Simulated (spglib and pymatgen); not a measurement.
```
CELL_PARAMETERS angstrom
      3.87893     0.00000     0.00000
      0.00000     3.87893     0.00000
      0.00000     0.00000     3.87893
ATOMIC_POSITIONS crystal
  Nb 0.00000 0.00000 0.00000
  Rh 0.00000 0.50000 0.50000
  Rh 0.50000 0.00000 0.50000
  Rh 0.50000 0.50000 0.00000
```

Task: Compute the reciprocal basis b1, b2, b3 (a_i·b_j = 2π δ_ij).

Result: rows in 1/Å:
```
1.6198  0.0000  0.0000
0.0000  1.6198  0.0000
0.0000  0.0000  1.6198
```

Zone volume 4.250 Å⁻³.

Task: How many irreducible k-points remain of a Γ-centred 11×11×11 mesh, with time reversal?

Result: 56 of 1331.

Task: Which high-symmetry points and path would a band plot use?

Result: One answer among several that fit: the path of Hinuma et al. (seekpath, lattice type cP2): Γ–X, X–M, M–Γ, Γ–R, R–X, R–M.

| point | k1 | k2 | k3 |
|---|---|---|---|
| Γ | 0.0000 | 0.0000 | 0.0000 |
| X | 0.0000 | 0.5000 | 0.0000 |
| M | 0.5000 | 0.5000 | 0.0000 |
| R | 0.5000 | 0.5000 | 0.5000 |

The structure is the DFT-relaxed one (GGA, GGA+U or r2SCAN) of Materials Project entry mp-2449. Worked out with spglib and pymatgen to 0.01 Å.
